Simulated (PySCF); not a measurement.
Cl2GeH, SMILES [Cl][GeH][Cl] (connectivity only; charge and spin as stated), charge +1, multiplicity 1. Geometry: r2SCAN-D4/def2-TZVP. The spin state was assumed, not searched. The isomer is the one that the SMILES or the coordinates give; other isomers of the formula were not compared.

TDDFT-PBE/def2-SVPD (PySCF 2.14.0) puts the lowest singlet excitations at 4.37, 4.61, 5.14, 5.65, 5.67, 5.77 eV.

**Question.** What are the lowest excitation roots from ADC(2)/aug-cc-pVDZ run with PySCF 2.14.0? (The exact figures need the calculation; the answer reports its results.)

**Answer.** 5.38, 5.58, 5.86, 6.81, 6.85, 6.90 eV. S1 differs by 1.00 eV (second minus first; roots are paired by order, and the bases may differ).
